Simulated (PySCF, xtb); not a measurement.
Homolysis of single bonds, series C F-Cl. All species are isolated molecules in the gas phase. Strings in code marks are SMILES.

Quantity: homolytic bond dissociation enthalpy at 298 K (no spin–orbit term), in kJ/mol. Enthalpy corrections at 298 K come from GFN2-xTB frequencies (xtb).

A: F–C bond of `FC(F)(Cl)Cl`, giving `F[C](Cl)Cl` and `[F]`
B: F–C bond of `FC(F)(F)F`, giving `F[C](F)F` and `[F]`
C: C–Cl bond of `FC(F)(F)Cl`, giving `F[C](F)F` and `[Cl]`
D: Cl–C bond of `ClC(Cl)(Cl)Cl`, giving `Cl[C](Cl)Cl` and `[Cl]`
E: F–C bond of `FC(F)(F)Cl`, giving `F[C](F)Cl` and `[F]`
F: F–C bond of `FC(Cl)(Cl)Cl`, giving `Cl[C](Cl)Cl` and `[F]`

Question: Put the candidates in order of homolytic bond dissociation enthalpy at 298 K (no spin–orbit term), lowest first, for PBE0-D3(BJ)/def2-TZVP (PySCF).

Answer: D (277.3 kJ/mol), C (360.4 kJ/mol), F (425.3 kJ/mol), A (465.8 kJ/mol), E (500.4 kJ/mol), B (530.9 kJ/mol)
